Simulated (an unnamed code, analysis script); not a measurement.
**MnS (Rambergite): bilinear and biquadratic exchange by hand**

Does a Heisenberg term describe MnS (Rambergite)? Work out the constants by hand from 90° and 180°, and test them at other angles.

Calculated with the unnamed code; LDA with U = 4 eV on Mn d (ortho-atomic projectors), PAW set soft_1 (files made for PBE).

The database entry behind the starting cell differs from later determinations by our own check (about 0.3 % short against later determinations), so it need not match the best structure at ambient conditions.

## Step 1: Starting point

The structure is hexagonal, space group P6_3mc (No. 186). Conventional cell: a = 3.976 Å, b = 3.976 Å, c = 6.432 Å, α = 90.00°, β = 90.00°, γ = 120.00°. Mn has 4 S at 2.41 to 2.48 Å nearest. Nearest to S lie 4 Mn at 2.41 to 2.48 Å. Farther neighbours and most contacts between anions are not listed.

The cell of this run holds 8 atoms, 4 of them with a starting moment; values «a cell» refer to the cell of the run in question.

## Step 2: One of the runs

input.yaml

```yaml
crystal:
  lattice:
    - [3.976, 0.0, 0.0]
    - [-3.976, 6.8866340108, 0.0]
    - [0.0, 0.0, 6.432]
  atoms:
    - { symbol: Mn, position: [0.3333333333, 0.3333333334, 0.0], spin: 4.24, spin_axis: [0.0, 0.0, 1.0] }
    - { symbol: Mn, position: [0.3333333333, 0.8333333333, 0.0], spin: 4.24, spin_axis: [0.0, 0.0, -1.0] }
    - { symbol: Mn, position: [0.6666666667, 0.1666666666, 0.5], spin: 4.24, spin_axis: [0.0, 0.0, -1.0] }
    - { symbol: Mn, position: [0.6666666667, 0.6666666666, 0.5], spin: 4.24, spin_axis: [0.0, 0.0, 1.0] }
    - { symbol: S, position: [0.3333333333, 0.3333333334, 0.385] }
    - { symbol: S, position: [0.3333333333, 0.8333333333, 0.385] }
    - { symbol: S, position: [0.6666666667, 0.1666666666, 0.885] }
    - { symbol: S, position: [0.6666666667, 0.6666666666, 0.885] }
kpoints:
  mp_grid: { grid: [6, 3, 3] }
hamiltonian:
  xc: lda
  hubbard:
    projectors: ortho-atomic
    sites: [{ species: Mn, l: d, u_eff: 4.0 }]
  pseudopotentials: { kind: paw, paw: { folder: soft_1 }, xc_functional: pbe }
scf:
  occupations: { method: fermi_dirac, width: 0.05 }
  max_iter: 120
  convergence: { dr2_threshold: 1.0e-08 }
basis:
  ecutwfc: 420.0
magnetization:
  noncollinear: true
magnetic_configurations:
  lock: { kind: ray, floor_fraction: 0.25 }
  seed: rotate
  angular_fan:
    site: 3
    rotation_axis: [0, 1, 0]
    angles_deg: [0, 30, 60, 90, 135, 180]
checkpoint:
  read: start
```

On the command line:

```console
$ dft run input.yaml --threads 4 --pin off --max-ram 11264MiB --backend cpu --events-out ev --progress --plain --runs-dir out
```

Numbers of over 12 decimals in the logs are rounded to 6 here.

Output:

```text
[...]
fan3.60                  converged     -18841.2558673                   +35.881     6.43e-3       1.29e-2      0    0     1
  fan3.90                  converged     -18841.2188044                   +73.030     8.87e-3       1.77e-2      0    0     1
  fan3.180                 converged     -18841.1397396                  +151.807    2.68e-10      5.35e-10      0    0     1
  no lower state was looked for behind 7 of the runs: none is made under a magnetisation constraint held to the close
[key lines of the parts left out:]
SCF converged after 8 iterations (4 of them on 102 bands)
Magnetization: |M| = 0.0000 μB,  M = (+0.0000, +0.0000, -0.0000) μB
Free energy (F): -18841.291547 eV
Fermi energy:    7.124035 eV
```

Elapsed: 11 min, on 4 threads of Arm Neoverse V2, shared host; peak memory 2.2 GiB.

## Step 3: The energies

The batch turns atom 3 of the input (counted from 0, Mn) about y, from the antiferromagnetic reference. Energies are those of the cell, corrected to the locked directions.

| angle θ (°) | E (meV) | turned moment (μB) |
| --- | --- | --- |
| 0 | 0.00 | 4.238 |
| 30 | 9.50 | 4.241 |
| 60 | 35.88 | 4.251 |
| 90 | 73.03 | 4.266 |
| 135 | ? | 4.287 |
| 180 | 151.81 | 4.297 |

Wanted: E at 135°.

## Step 4: Two constants

A bilinear term goes as cos θ and a biquadratic one as cos²θ, so E(θ) = A (1 − cos θ) + B sin²θ. At 180° the sine vanishes: A = E(180°)/2 = 151.81/2 = 75.905 meV. At 90°, E = A + B, so B = 73.03 − (75.905) = -2.875 meV.

| θ (°) | from A and B (meV) | computed (meV) |
| --- | --- | --- |
| 30 | 9.45 | 9.50 |
| 60 | 35.80 | 35.88 |

At 135°: 75.905 × 1.7071 + (-2.875) × 0.5000 = 128.1 meV.

## Step 5: Results

```
A                 : 75.9 meV
B                 : -2.88 meV
predicted at 135° : 128 meV
computed at 135°  : 128 meV
```

**Reading.** The two constants predict 128.1 meV, and the batch gave 128.0 meV. |B| is 3.8 % of |A|, so a Heisenberg term carries nearly all. A > 0: the reference is the lower of the two collinear ends. Couplings of the turned atom to its own images don't enter, and spin–orbit coupling is switched off. The reference is the best of 2 collinear starts, and the real order can be another.

[Logs and program files are shortened in this print: banners, set-up blocks, solver, clock and traceback lines can be left out without a mark of their own.]

[Logs are printed without paths, hosts, clocks, repeated set-up lines and the standing remarks that a program may print on its own settings, such as how far it seeks lower states.]

[Hosts, paths, dates, database ids (printed as entryN), source tags and the programs' standing remarks are cut or masked in the printed files.]
